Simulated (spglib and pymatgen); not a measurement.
Simulated powder pattern, Co Kα, λ = 1.79026 Å (kinematic, ideal powder, no thermal factors, no anomalous dispersion; the 14 strongest lines at most, above 1 %, up to 2θ = 90°):

| 2θ (°) | I/Imax (%) |
|---|---|
| 20.35 | 21 |
| 30.05 | 43 |
| 30.24 | 72 |
| 32.46 | 87 |
| 34.20 | 100 |
| 34.26 | 95 |
| 34.64 | 95 |
| 53.48 | 62 |
| 53.83 | 32 |
| 58.73 | 36 |
| 59.06 | 33 |
| 59.61 | 35 |
| 63.68 | 22 |
| 64.25 | 23 |

Problem. Pick the candidate that matches the pattern.
A. LiGaBr3, P2₁/m (No. 11), a = 6.5904 Å, b = 10.4368 Å, c = 7.9866 Å, α = γ = 90.00°, β = 93.49°
B. LiFeCl4, P2₁/c (No. 14), a = 7.0590 Å, b = 6.4782 Å, c = 12.8087 Å, α = γ = 90.00°, β = 93.16°
C. LiFeBr4, P2₁/c (No. 14), a = 7.4710 Å, b = 6.9056 Å, c = 13.5840 Å, α = γ = 90.00°, β = 92.83°
D. LiFe2F6, P4₂/mnm (No. 136), a = b = 4.6514 Å, c = 9.0670 Å, α = β = γ = 90.00°

Solution. C, LiFeBr4, P2₁/c (No. 14), a = 7.4710 Å, b = 6.9056 Å, c = 13.5840 Å, α = γ = 90.00°, β = 92.83°

Other candidates: LiFeCl4, DFT-relaxed, Materials Project mp-1210931; LiGaBr3, DFT-relaxed, Materials Project mp-28327; LiFe2F6, DFT-relaxed, Materials Project mp-541669.

Structure: Materials Project mp-1211043, relaxed with DFT. By spglib and pymatgen, symprec 0.01 Å.
